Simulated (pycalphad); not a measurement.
**Phase fractions of Sn-12.7Al (at.%)**

CALPHAD calculation (pycalphad, COST 507 light-alloy database (1999)), 1 atm. The data set is of 1999 and partly superseded. Amounts are mole fractions of atoms.

```
T (K)  liquid    fcc  bct (Sn)
-----  ------  -----  --------
650     0.965  0.035         -
630     0.948  0.052         -
610     0.934  0.066         -
590     0.922  0.078         -
570     0.913  0.087         -
550     0.904  0.096         -
530     0.898  0.102         -
510     0.892  0.108         -
490         -  0.119     0.881
470         -  0.121     0.879
450         -  0.123     0.877
430         -  0.124     0.876
410         -  0.125     0.875
390         -  0.125     0.875
370         -  0.126     0.874
350         -  0.126     0.874
330         -  0.127     0.873
310         -  0.127     0.873
```
